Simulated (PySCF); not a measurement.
Gas-phase reaction: 3 Ga(OH)3 → 3 GaOH + O3 + 3 H2O

Computed with PySCF and rigid-rotor harmonic-oscillator thermochemistry at 1 bar. † marks an energy on the PBE0/def2-TZVP geometry and frequencies; other levels use their own. 6-31G* has spherical d functions here. All species are closed-shell singlets. B3LYP is the form with VWN-RPA correlation. Ga: all electrons, no relativistic terms. Ga(OH)3, GaOH: computed as isolated molecules; such fragments, hydroxides, amides, oligomers or adducts are transient or little studied in the gas. The harmonic model lacks anharmonicity and excited electronic states, which grow with temperature; levels with a mode under 35 cm⁻¹ are left out. Strong static correlation: O3.

ΔH° and ΔS° at 298 K: B3LYP/6-31G* 1062 kJ, 593 J/K; HF/6-31G* 1299 kJ, 604 J/K; HF/def2-TZVP† 1351 kJ, 596 J/K.

With the heat capacities included, give log10 K (1 bar) at 500, 600, 1600, 2000, 2500 K from B3LYP/6-31G*, HF/6-31G*, HF/def2-TZVP†.


| T (K) | B3LYP/6-31G* | HF/6-31G* | HF/def2-TZVP† |
|---|---|---|---|
| 500 | -80.2 | -104.4 | -110.1 |
| 600 | -61.9 | -81.9 | -86.8 |
| 1600 | -6.0 | -13.2 | -15.2 |
| 2000 | 0.4 | -5.3 | -7.0 |
| 2500 | 5.3 | 0.9 | -0.5 |
